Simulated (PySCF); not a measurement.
Gas-phase reaction: 6 NO₂ → 4 O₃ + 3 N₂

Computed with PySCF and rigid-rotor harmonic-oscillator thermochemistry at 1 bar. 'Table' is the NASA 1993 thermochemical table (part measured, part estimated). After a fit of one offset per element over all species, the range-separated, M06-2X, PBE0/def2-QZVP and CCSD(T)/def2-TZVPP enthalpies, where run, lie to one side of the table for O₃ (+19 kJ/mol): a fault of the table's entry, another state or a shared error of the levels is possible; this was not checked at source. † marks an energy on the PBE0/def2-TZVP geometry and frequencies. MP2 and CCSD(T) freeze the core. Open shells (unrestricted): NO₂ (multiplicity 2); the rest are closed-shell singlets. MP2 isn't extrapolated to the basis-set limit; its ΔH°(298 K) is 466.4 kJ in def2-SVP and 361.1 kJ in def2-TZVPP. CCSD(T) isn't extrapolated to the basis-set limit; its ΔH°(298 K) is 483.3 kJ in def2-SVP and 397.3 kJ in def2-TZVPP. The harmonic model lacks anharmonicity and excited electronic states, which grow with temperature; levels with a mode under 35 cm⁻¹ are left out. Strong static correlation: O₃. Warning, large T1 diagnostic: O₃ (CCSD(T)/def2-TZVPP†).

| level | ΔH°(298 K), kJ | minus table | ΔG°(2000 K), kJ |
|---|---|---|---|
| table | 362.0 | - | 155.6 |
| CCSD(T)/def2-TZVPP† | 397.3 | 35.3 | 206.9 |
| HF/def2-TZVP† | 820.7 | 458.7 | 630.4 |
| M06-2X/def2-TZVP† | 579.4 | 217.4 | 389.1 |
| MP2/def2-SVP† | 466.4 | 104.4 | 276.0 |
| PBE0/def2-QZVP† | 689.6 | 327.6 | 499.2 |
| LDA/def2-TZVP† | 713.5 | 351.5 | 523.2 |
| ωB97X-V/def2-TZVP† | 596.4 | 234.4 | 406.1 |
